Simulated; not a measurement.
# Stack of 1T-IrSeTe under 2H-TaSTe, shifted by two thirds of the diagonal in a perpendicular field, part 2 of 3

Aim: how the stack of 1T-IrSeTe under 2H-TaSTe, shifted by two thirds of the diagonal screens a field along its normal, and what the field does to its bands. A positive field points along +c.

Plane-wave DFT, LDA, built-in PAW.

So far. Step 2 (Relaxation): The lattice constant a goes from 3.671 to 3.537 Å.

**3. Single point, field 0, start network**

A sawtooth potential applies the field, turning back in the middle of the vacuum. With the dipole correction the typed value is the field outside the slab. The induced dipole is small, so the SCF threshold is tight.

The cell differs from the one that the last finished run ended in (c 50.351 → 27.220 Å).

input.yaml reads:

```yaml
crystal:
  lattice:
    - [3.5371471901, 0.0, 0.0]
    - [-1.7685735951, 3.0632593236, 0.0]
    - [0.0, 0.0, 27.2203391916]
  atoms:
    - { symbol: Te, position: [0.6666666667, 0.3333333333, 0.3306351158] }
    - { symbol: Ir, position: [0.0, 0.0, 0.3941215885] }
    - { symbol: Se, position: [0.3333333333, 0.6666666667, 0.4410603884] }
    - { symbol: Te, position: [0.0, 0.0, 0.5497358822] }
    - { symbol: Ta, position: [0.6666666667, 0.3333333333, 0.619496128] }
    - { symbol: S, position: [0.0, 0.0, 0.6693648842] }
kpoints:
  mp_grid: { grid: [18, 18, 1] }
  band_path:
    path: [[0, 0, 0], [0.5, 0, 0], [0.33333333, 0.33333333, 0], [0, 0, 0]]
    npoints: 16
hamiltonian:
  xc: lda
scf:
  occupations: { method: fermi_dirac, width: 0.05 }
  convergence: { dr2_threshold: 1.0e-10 }
efield:
  axis: 3
  dipole_correction: true
  ramp_position: 0.97
  ramp_width: 0.06
  amplitude: 0
output:
  dos: { projected: true, e_range: [-6, 5] }
  bader: true
  write_potential: true
  write_density: true
  volumetric_format: npy
  elf: true
```

Started as:

```console
$ dft run input.yaml --threads 4 --pin off --max-ram 12288MiB --backend cpu --events-out ev --progress --plain --runs-dir out
```

Numbers of over 12 decimals in the logs are rounded to 6 here.

What it wrote:

```text
[...]
Crystal: 6 atoms, lattice volume = 294.938 Å³
Basis set: ecut = 420 eV, 5689 PW (Γ)
Bands: 51, of which v1, the nominal top of the filled ones, is band 42 counted from 1 (41 counted from 0)
Symmetry: 6 space group operations
[...]
k-points: 37 of 324 (time reversal used)
[...]
SCF iter   1: F=—  HF=-41255.661357 eV  |F-HF|=—  |Δ(HF+E_count)|=         —  Δρ=9.76e-3  dr2=8.04e0  ethr=1.77e-3  p=-0.005 e·Å  D=-2.87e-3 V/Å  ΔV_dip=0.08 eV  dr2_dipole=3.47e0  V_vac-E_F(+/−)=5.06/4.98 eV  ⟨swp⟩=8.5  Hψ=7997  notcnv=0  defer=21
efield: sawtooth ramp at fractional position 0.9700 (set: `efield.ramp_position`, or a place that a band, a saddle search or an elastic batch's reference lends), width 0.0600; the density the first Hamiltonian is built on has a dipole p = -0.005 e·Å; the dipole correction subtracts the counter field D = -2.87e-3 V/Å, which shifts the + side's vacuum level by +0.08 eV against the − side's; the planar-averaged density in the ramp window peaks in size at 2.1e-5 e/Å³
[...]
SCF iter   2: F=—  HF=-41255.500297 eV  |F-HF|=—  |Δ(HF+E_count)|=   1.61e-1  Δρ=2.35e-3  dr2=5.09e-2  ethr=1.77e-3  p=-0.049 e·Å  D=-3.04e-2 V/Å  ΔV_dip=0.83 eV  dr2_dipole=8.95e-3  V_vac-E_F(+/−)=5.66/4.83 eV  ⟨swp⟩=1.9  Hψ=2316  notcnv=0  defer=84
[...]
SCF iter  13: F=-41255.493465 eV  HF=-41255.493465 eV  |F-HF|=7.28e-11  |Δ(HF+E_count)|=  1.02e-10  Δρ=6.79e-8  dr2=1.22e-11  ethr=1.00e-12  p=-0.051 e·Å  D=-3.13e-2 V/Å  ΔV_dip=0.85 eV  dr2_dipole=8.90e-13  V_vac-E_F(+/−)=5.63/4.78 eV  ⟨swp⟩=13.2  Hψ=6305  notcnv=0
SCF 1 converged in 13 iterations: F = -41255.493465 eV  dr2 = 1.22e-11
[...]
NSCF: frozen V_eff on 49 k-points
efield: sawtooth ramp at fractional position 0.9700 (kept from the solve that this one continues, or follows in the run), width 0.0600; the density the first Hamiltonian is built on has a dipole p = -0.051 e·Å; the dipole correction subtracts the counter field D = -3.13e-2 V/Å, which shifts the + side's vacuum level by +0.85 eV against the − side's; the planar-averaged density in the ramp window peaks in size at 9.7e-6 e/Å³
[...]
SCF converged after 13 iterations
Free energy (F): -41255.493465 eV
[...]
Internal energy: -41255.455584 eV  (E = F + TS)
E sigma→0 (E₀):  -41255.474525 eV
Entropy (-TS):   -0.037881 eV (-6.313 meV/atom)
Fermi energy:    2.644836 eV
Dipole field:    D = -0.031327 V/Å  (p = -0.051061 e·Å, saw-weighted, corrected)
Work function:   Φ+ = 5.6328 eV   Φ− = 4.7801 eV
Levels:          The Fermi level and band energies are counted from a zero that moves with the ramp; work functions are not
[...]
--- Band table (eV; the first three rows and the last of 37) ---
  k-point 0: bands = [... 38 lower, 2.0237, 2.5310, 3.0997, 3.0997, 3.8249, 5.6337, 5.6337, 5.9676, ... 5 higher]
  k-point 1: bands = [... 38 lower, 1.9770, 2.2956, 3.1140, 3.1853, 3.7689, 5.5058, 5.6896, 5.7083, ... 5 higher]
  k-point 2: bands = [... 38 lower, 1.8626, 1.9016, 3.1308, 3.2335, 3.5698, 4.9645, 5.3800, 5.6135, ... 5 higher]
  k-point 36: bands = [... 38 lower, 0.7640, 1.2517, 1.8001, 1.9744, 2.8906, 3.7286, 4.1397, 4.8336, ... 5 higher]
--- Bader charges: 6 sites ---
  site symbol  charge [e]  shift [e]
     0     Te      0.1344     0.0003
     1     Ir     -0.1427     0.0038
     2     Se     -0.0014     0.0036
     3     Te     -0.4685     0.0007
     4     Ta      1.3804     0.0036
     5      S     -0.9024     0.0029
  estimated error of the sums over rays = 5.2e-4 e
```

Run time: 38 s. Hardware: 4 threads of Intel Xeon Platinum 8488C (Sapphire Rapids), shared host; peak memory 1.1 GiB; 2.5 min of CPU time.

Numbers from this step:

```
energy at zero smearing        : -41255.4745 eV
work function, upper face      : 5.633 eV
work function, lower face      : 4.780 eV
dipole along the normal        : -0.05106 e·Å
step between the vacuum levels : 0.8527 eV
```

Running mean over a fixed 2.7 Å (it still follows the layers) of the planar mean; the ramp of the sawtooth is left out. Electron's electrostatic potential energy less the Fermi level against z:

```tsv
z (Å)	electron's electrostatic potential energy less the Fermi level (eV)
3.5	4.78
4.0	4.78
4.5	4.78
5.0	4.77
5.5	4.76
6.0	4.69
6.5	4.41
7.0	3.38
7.5	2.02
8.0	0.958
8.5	-0.761
9.0	-2.87
9.5	-5.43
10.0	-7.10
10.5	-8.32
11.0	-8.51
11.5	-7.77
12.0	-5.27
12.5	-2.30
13.0	-0.694
13.5	-0.0620
14.0	0.453
14.5	-0.483
15.0	-2.11
15.5	-4.50
16.0	-6.35
16.5	-7.87
17.0	-8.60
17.5	-8.42
18.0	-6.26
18.5	-2.84
19.0	-0.0505
19.5	2.37
20.0	4.40
20.5	5.37
21.0	5.58
21.5	5.62
22.0	5.63
22.5	5.63
23.0	5.63
23.5	5.63
24.0	5.63
```

The density of states has structure finer than the step of the table below, so its rows give means over 0.2 eV, whole bins alone (the curve runs from -6 to 1.99 eV). Peaks (eV: height): -5.37: 9.90, -4.84: 17.1, -4.70: 10.4, -3.27: 9.69, -3.13: 9.55, -1.48: 9.31, -1.40: 10.6.

Density of states against energy, zero at the Fermi level; means over each step:

```tsv
energy (eV)	density of states (states/eV a cell)
-5.8	2.30
-5.6	5.49
-5.4	6.69
-5.2	2.58
-5.0	5.98
-4.8	8.96
-4.6	5.65
-4.4	3.63
-4.2	4.44
-4.0	3.55
-3.8	4.07
-3.6	4.07
-3.4	4.32
-3.2	8.46
-3.0	5.75
-2.8	4.25
-2.6	3.43
-2.4	4.84
-2.2	3.21
-2.0	2.51
-1.8	3.59
-1.6	6.07
-1.4	6.82
-1.2	5.91
-1.0	4.55
-0.8	3.47
-0.6	4.55
-0.4	3.29
-0.2	3.78
0.0	4.86
0.2	2.67
0.4	2.45
0.6	2.11
0.8	0.341
1.0	1.99
1.2	1.40
1.4	1.16
1.6	2.47
1.8	1.85
```

Projected DOS per atom over height of the atomic layer and energy from the Fermi level. Layers: Te Ir Se Te Ta S from below.

Ten even steps from '_' (0.02 states/eV) to '@' (2.68 states/eV), each cell a mean:
```
......__..__
..::..______
__::..______
____________
::....__..__
........##..
::--..__--..
::**......__
..##..==--__
..++..%%----
..**..::..__
::--..::..__
==++....____
--**..::..::
::--..::==@@
..::..::::++
..::..::::--
::::..::..::
::@@**----++
..==::....::
++++++::..::
..::--..____
```
Columns: height of the atomic layer (Å) from 9 to 18.2 (not evenly spaced); rows upwards: energy from the Fermi level (eV) from -5.96 to 1.96.

The electronic bands at the labelled points (eV, zero at the Fermi level):

```tsv
point	band 39	band 40	band 41	band 42	band 43	band 44	band 45	band 46
Γ	-0.62	-0.11	0.45	0.45	1.18	2.99	2.99	3.32
halfway	-1.30	-1.02	-0.17	0.02	0.17	1.55	2.53	2.53
M	-1.46	-1.31	-1.09	-0.87	-0.35	2.10	2.59	2.69
halfway	-1.69	-1.43	-1.16	-0.63	0.06	1.37	2.09	2.30
K	-1.88	-1.39	-0.84	-0.67	0.25	1.08	1.49	2.19
halfway	-1.54	-1.23	-0.64	-0.01	0.30	1.33	2.00	2.37
Γ	-0.62	-0.11	0.45	0.45	1.18	2.99	2.99	3.32
```

ELF in the ca plane at fractional y = 1.000, with atoms of Ir and Te and S within 0.2 Å of it. It is the smooth field of the valence electrons, not physical close to the nuclei.

Values, 5 rows by 16 columns, each cell a mean:
```
0.13 0.28 0.49 0.52 0.25 0.24 0.52 0.23 0.39 0.54 0.61 0.85 0.36 0.02 0.00 0.00
0.54 0.50 0.33 0.37 0.51 0.20 0.45 0.52 0.33 0.28 0.61 0.43 0.08 0.00 0.00 0.00
0.66 0.49 0.31 0.36 0.63 0.28 0.16 0.33 0.19 0.18 0.20 0.08 0.01 0.00 0.00 0.00
0.43 0.46 0.35 0.38 0.42 0.18 0.55 0.51 0.39 0.37 0.74 0.61 0.15 0.01 0.00 0.00
0.08 0.24 0.54 0.56 0.24 0.26 0.47 0.14 0.37 0.54 0.43 0.87 0.41 0.02 0.00 0.00
```
Columns run along c (16.0 Å, from fractional 0.29 to 0.88 of the cell), rows up along a (3.5 Å). Atoms in or near the plane, at fractional coordinates: Ir at (0.39, 0.00), Te at (0.55, 0.00), S at (0.67, 0.00).

Valence density in the ca plane at fractional y = 1.000, with atoms of Ir and Te and S within 0.2 Å of it. It is the smooth field of the valence electrons, not physical close to the nuclei.

Values in units of 1e0 e/Å³, 5 rows by 16 columns, each cell a mean:
```
0.1 0.2 3.2 4.0 0.2 0.1 1.7 5.4 0.4 0.5 0.9 0.4 0.0 0.0 0.0 0.0
0.2 0.3 0.5 0.6 0.3 0.1 0.2 0.4 0.3 0.3 0.4 0.1 0.0 0.0 0.0 0.0
0.2 0.4 0.2 0.3 0.4 0.1 0.1 0.2 0.3 0.3 0.1 0.0 0.0 0.0 0.0 0.0
0.1 0.3 0.8 1.0 0.3 0.1 0.4 0.8 0.3 0.4 0.6 0.2 0.0 0.0 0.0 0.0
0.0 0.2 4.3 5.2 0.3 0.1 2.5 8.2 0.5 0.6 0.8 0.5 0.0 0.0 0.0 0.0
```
Columns run along c (16.0 Å, from fractional 0.29 to 0.88 of the cell), rows up along a (3.5 Å). Atoms in or near the plane, at fractional coordinates: Ir at (0.39, 0.00), Te at (0.55, 0.00), S at (0.67, 0.00).

Electrostatic potential energy in the ca plane at fractional y = 1.000, with atoms of Ir and Te and S within 0.2 Å of it. With pseudopotentials it is smooth inside the atoms' cores, unlike the true potential.

Ten even steps from '0' (-41 eV) to '9' (8 eV), each cell a mean:
```
99999710002799998579975898611127999999999999
99998851126899999756657888853369999999999999
99888887778889999876678887888899999999999999
98766889988778999999998766789999999999999999
98756789988778999999998766789999999999999999
98777888888888999988888877788999999999999999
99888875457899999865568888876689999999999999
99999730004899998669966898731148999999999999
99999710002799998589985898612217999999999999
```
Columns run along c (16.0 Å, from fractional 0.29 to 0.88 of the cell; values clipped at the 3rd and 97th percentile), rows up along a (3.5 Å). Atoms in or near the plane, at fractional coordinates: Ir at (0.39, 0.00), Te at (0.55, 0.00), S at (0.67, 0.00).

The work function of the upper face is 5.63 eV.

**4. Single point, field 0.03 V/Å**

Edit input.yaml of step 3 so:

```diff
@@ -27,6 +27,4 @@
   ramp_width: 0.06
-  amplitude: 0
+  amplitude: 0.03
 output:
-  dos: { projected: true, e_range: [-6, 5] }
-  bader: true
   write_potential: true
@@ -34,2 +32 @@
   volumetric_format: npy
-  elf: true
```

What it wrote:

```text
[...]
Crystal: 6 atoms, lattice volume = 294.938 Å³
Basis set: ecut = 420 eV, 5689 PW (Γ)
Bands: 51, of which v1, the nominal top of the filled ones, is band 42 counted from 1 (41 counted from 0)
Symmetry: 6 space group operations
[...]
k-points: 37 of 324 (time reversal used)
[...]
k-point 0: bands = [... 38 lower, 2.0200, 2.5274, 3.0953, 3.0953, 3.8244, 5.6306, 5.6306, 5.9637, ... 5 higher]
  k-point 1: bands = [... 38 lower, 1.9733, 2.2915, 3.1095, 3.1813, 3.7680, 5.5022, 5.6862, 5.7043, ... 5 higher]
  k-point 2: bands = [... 38 lower, 1.8588, 1.8971, 3.1264, 3.2299, 3.5680, 4.9597, 5.3765, 5.6093, ... 5 higher]
  k-point 36: bands = [... 38 lower, 0.7605, 1.2488, 1.7952, 1.9697, 2.8867, 3.7238, 4.1364, 4.8286, ... 5 higher]
[key lines of the parts left out:]
SCF converged after 14 iterations
Free energy (F): -41255.492245 eV
Fermi energy:    2.641396 eV
Dipole field:    D = -0.018562 V/Å  (p = -0.030255 e·Å, saw-weighted, corrected)
```

Wall time 24 s (4 threads); peak memory 1.1 GiB; 94 s of CPU time.

The dipole is -0.0303 e·Å, 0.0208 e·Å from its value without field.

**5. Atoms held, field -0.03 V/Å**

Edit input.yaml of step 4 so:

```diff
@@ -27,3 +27,3 @@
   ramp_width: 0.06
-  amplitude: 0.03
+  amplitude: -0.03
 output:
```

What it wrote:

```text
[...]
Crystal: 6 atoms, lattice volume = 294.938 Å³
Basis set: ecut = 420 eV, 5689 PW (Γ)
Bands: 51, of which v1, the nominal top of the filled ones, is band 42 counted from 1 (41 counted from 0)
Symmetry: 6 space group operations
[...]
k-points: 37 of 324 (time reversal used)
[...]
k-point 0: bands = [... 38 lower, 2.0273, 2.5345, 3.1041, 3.1041, 3.8252, 5.6368, 5.6368, 5.9714, ... 5 higher]
  k-point 1: bands = [... 38 lower, 1.9806, 2.2996, 3.1183, 3.1891, 3.7698, 5.5094, 5.6930, 5.7122, ... 5 higher]
  k-point 2: bands = [... 38 lower, 1.8663, 1.9060, 3.1352, 3.2370, 3.5716, 4.9692, 5.3836, 5.6177, ... 5 higher]
  k-point 36: bands = [... 38 lower, 0.7674, 1.2545, 1.8050, 1.9790, 2.8944, 3.7333, 4.1429, 4.8386, ... 5 higher]
[key lines of the parts left out:]
SCF converged after 14 iterations
Free energy (F): -41255.495309 eV
Fermi energy:    2.648205 eV
Dipole field:    D = -0.044093 V/Å  (p = -0.071868 e·Å, saw-weighted, corrected)
```

Wall time 25 s (4 threads); peak memory 1.1 GiB.

The dipole is -0.0719 e·Å, -0.0208 e·Å from its value without field.

**6. Single point, field 0.15 V/Å**

Edit input.yaml of step 5 so:

```diff
@@ -25,5 +25,5 @@
   dipole_correction: true
-  ramp_position: 0.97
-  ramp_width: 0.06
-  amplitude: -0.03
+  ramp_position: 0.9541
+  ramp_width: 0.0797
+  amplitude: 0.15
 output:
```

What it wrote:

```text
[...]
Crystal: 6 atoms, lattice volume = 294.938 Å³
Basis set: ecut = 420 eV, 5689 PW (Γ)
Bands: 51, of which v1, the nominal top of the filled ones, is band 42 counted from 1 (41 counted from 0)
Symmetry: 6 space group operations
[...]
k-points: 37 of 324 (time reversal used)
[...]
k-point 0: bands = [... 38 lower, 2.0238, 2.5316, 3.0961, 3.0961, 3.8410, 5.6366, 5.6366, 5.9668, ... 5 higher]
  k-point 1: bands = [... 38 lower, 1.9770, 2.2937, 3.1104, 3.1842, 3.7828, 5.5060, 5.6912, 5.7070, ... 5 higher]
  k-point 2: bands = [... 38 lower, 1.8623, 1.8978, 3.1272, 3.2340, 3.5794, 4.9590, 5.3806, 5.6109, ... 5 higher]
  k-point 36: bands = [... 38 lower, 0.7651, 1.2560, 1.7941, 1.9696, 2.8897, 3.7231, 4.1419, 4.8270, ... 5 higher]
[key lines of the parts left out:]
SCF converged after 14 iterations
Free energy (F): -41255.493611 eV
Fermi energy:    2.646257 eV
Dipole field:    D = 0.032538 V/Å  (p = 0.053035 e·Å, saw-weighted, corrected)
```

The job ended after 22 s (4 threads; peak memory 1.1 GiB; 87 s of CPU time).

The dipole is 0.0530 e·Å, 0.104 e·Å from its value without field.

**7. Single point, field 0.25 V/Å**

Edit input.yaml of step 6 so:

```diff
@@ -27,3 +27,3 @@
   ramp_width: 0.0797
-  amplitude: 0.15
+  amplitude: 0.25
 output:
```

What it wrote:

```text
[...]
Crystal: 6 atoms, lattice volume = 294.938 Å³
Basis set: ecut = 420 eV, 5689 PW (Γ)
Bands: 51, of which v1, the nominal top of the filled ones, is band 42 counted from 1 (41 counted from 0)
Symmetry: 6 space group operations
[...]
k-points: 37 of 324 (time reversal used)
[...]
k-point 0: bands = [... 38 lower, 2.0194, 2.5274, 3.0893, 3.0893, 3.8470, 5.6340, 5.6340, 5.9618, ... 5 higher]
  k-point 1: bands = [... 38 lower, 1.9726, 2.2880, 3.1035, 3.1790, 3.7874, 5.5013, 5.6877, 5.7017, ... 5 higher]
  k-point 2: bands = [... 38 lower, 1.8577, 1.8908, 3.1204, 3.2298, 3.5813, 4.9506, 5.3764, 5.6046, ... 5 higher]
  k-point 36: bands = [... 38 lower, 0.7613, 1.2544, 1.7856, 1.9619, 2.8847, 3.7150, 4.1388, 4.8181, ... 5 higher]
[key lines of the parts left out:]
SCF converged after 14 iterations
Free energy (F): -41255.502388 eV
Fermi energy:    2.642731 eV
Dipole field:    D = 0.075172 V/Å  (p = 0.122525 e·Å, saw-weighted, corrected)
```

Wall time 25 s (4 threads); peak memory 1.1 GiB; 97 s of CPU time.

The dipole is 0.123 e·Å, 0.174 e·Å from its value without field.

**8. Atoms held, field -0.25 V/Å**

Edit input.yaml of step 7 so:

```diff
@@ -27,4 +27,6 @@
   ramp_width: 0.0797
-  amplitude: 0.25
+  amplitude: -0.25
 output:
+  dos: { projected: true, e_range: [-6, 5] }
+  bader: true
   write_potential: true
@@ -32 +34,2 @@
   volumetric_format: npy
+  elf: true
```

What it wrote:

```text
[...]
Crystal: 6 atoms, lattice volume = 294.938 Å³
Basis set: ecut = 420 eV, 5689 PW (Γ)
Bands: 51, of which v1, the nominal top of the filled ones, is band 42 counted from 1 (41 counted from 0)
Symmetry: 6 space group operations
[...]
k-points: 37 of 324 (time reversal used)
[...]
k-point 36: bands = [... 38 lower, 0.7719, 1.2546, 1.8201, 1.9924, 2.9017, 3.7477, 4.1458, 4.8545, ... 5 higher]
--- Bader charges: 6 sites ---
  site symbol  charge [e]  shift [e]
     0     Te      0.1511     0.0003
     1     Ir     -0.1439     0.0038
     2     Se     -0.0020     0.0036
     3     Te     -0.4687     0.0007
     4     Ta      1.3786     0.0036
     5      S     -0.9151     0.0029
  estimated error of the sums over rays = 5.0e-4 e
[key lines of the parts left out:]
SCF converged after 14 iterations
Free energy (F): -41255.527892 eV
Fermi energy:    2.652262 eV
Dipole field:    D = -0.137619 V/Å  (p = -0.224309 e·Å, saw-weighted, corrected)
```

Run time: 38 s. Hardware: 4 threads; peak memory 1.1 GiB; 2.5 min of CPU time.

The dipole is -0.224 e·Å, -0.173 e·Å from its value without field.

**9. Response, atoms held**

This step: plane-wave DFT, LDA, built-in PAW; response to a field along the normal, atoms held.

The dipoles give the slope, and the difference of two potentials shows where the field is screened.

This step gave:

```yaml
equivalent_conductor_thickness_p_eps_0ae: 11.58 Å
distance_between_the_outer_atoms: 9.220 Å
```

Table of dipole of the cell by applied field:

```tsv
applied field (V/Å)	dipole of the cell (e·Å)
-0.250	-0.224
-0.030	-0.0719
0.000	-0.0511
0.030	-0.0303
0.150	0.0530
0.250	0.123
```

Local field over the applied field, running mean. From the potentials at -0.03 and 0.03 V/Å; running mean over 2.5 Å. Table of local field over applied field by z:

z (Å), local field over applied field and a bar from the least value:
```
        5      0.990 ##############################
        6      0.931 ############################
        7      0.707 #####################
        8      0.364 ###########
        9      0.084 ###
       10      0.005 
       11      0.004 
       12      0.005 
       13      0.001 
       14     -0.001 
       15     -0.006 
       16      0.007 
       17      0.026 #
       18      0.133 ####
       19      0.431 #############
       20      0.778 #######################
       21      0.963 #############################
       22      0.996 ##############################
       23      1.000 ##############################
```

Electrons, planar mean, per unit field. Induced electron density against z:

```tsv
z (Å)	induced electron density (e/Å³ per V/Å)
4.5	1.5e-5
5.0	4.5e-5
5.5	1.3e-4
6.0	3.5e-4
6.5	8.7e-4
7.0	0.00186
7.5	0.00303
8.0	0.00278
8.5	0.00105
9.0	9.4e-4
9.5	4.2e-4
10.0	-5.9e-4
10.5	-6.5e-5
11.0	-2.6e-5
11.5	2.2e-4
12.0	-3.7e-5
12.5	-7.8e-5
13.0	2.6e-5
13.5	7.9e-5
14.0	6.3e-5
14.5	-6.8e-5
15.0	-1.3e-5
15.5	1.6e-4
16.0	-1.3e-4
16.5	-3.4e-4
17.0	-2.6e-4
17.5	3.0e-4
18.0	-8.2e-4
18.5	-0.00148
19.0	-0.00357
19.5	-0.00289
20.0	-0.00137
20.5	-5.1e-4
21.0	-1.6e-4
21.5	-4.8e-5
22.0	-1.4e-5
22.5	-3.8e-6
23.0	-1.0e-6
```

By hand: between -0.03 and 0.03 V/Å the dipole changes by 0.04161 e·Å, a slope of 0.6936 e·Å²/V. A perfect conductor of thickness t has p = ε₀AEt, so t = 180.95 × 0.6936 / 10.835 = 11.58 Å (e/ε₀ = 180.95 V·Å, A in Å²).

The induced dipole is that of a conductor 11.58 Å thick.

(Part 2 of 3 ends here.)

[Logs are printed without paths, hosts, clocks, repeated set-up lines and the standing remarks that a program may print on its own settings, such as how far it seeks lower states.]

[Hosts, paths, dates, database ids (printed as entryN), source tags and the programs' standing remarks are cut or masked in the printed files.]

[Maps of the electrostatic potential energy from the program leave out the sawtooth potential of an applied field or a dipole correction, so their vacuum need not be flat; planar profiles and work functions include it.]

[The density of states shown here was stored with 400 of the rows of the run's finer table, so its peaks can read low, often by over a quarter, or be missed, and its means over a window can be off by a tenth or more.]
